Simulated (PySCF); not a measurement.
C₃H₃BrF₂.

```xyz
9

C     -0.1780    -2.8013     0.0000
C      0.2873    -1.3886     0.0000
F      1.6183    -1.2302     0.0000
C     -0.4957    -0.3025     0.0000
F     -1.8246    -0.4130     0.0000
Br     0.1439     1.4642     0.0000
H      0.2056    -3.3282    -0.8896
H      0.2056    -3.3282     0.8896
H     -1.2739    -2.8496     0.0000
```

The structure is a stationary point at B3LYP-D3(BJ)/def2-SVP.

These are HF/pcSseg-1 (PySCF) values and carry that method's errors. Non-relativistic, no solvent.

### Question
Give the absolute GIAO shielding of each atom: isotropic value and principal components (ppm). (The exact figures need the calculation; the answer reports its results.)

### Answer

```tsv
atom	σ(iso)	σ11	σ22	σ33	span
C1	176.8	168.0	172.7	189.7	21.7
C2	33.2	-69.8	74.6	94.9	164.7
F3	360.8	302.8	382.9	396.7	93.9
C4	43.9	-35.6	76.3	91.1	126.6
F5	357.5	315.4	335.8	421.4	105.9
Br6	2225.0	1855.5	1892.3	2927.1	1071.6
H7	29.5	25.0	26.9	36.7	11.7
H8	29.5	25.0	26.9	36.7	11.7
H9	29.1	24.0	29.3	34.1	10.1
```
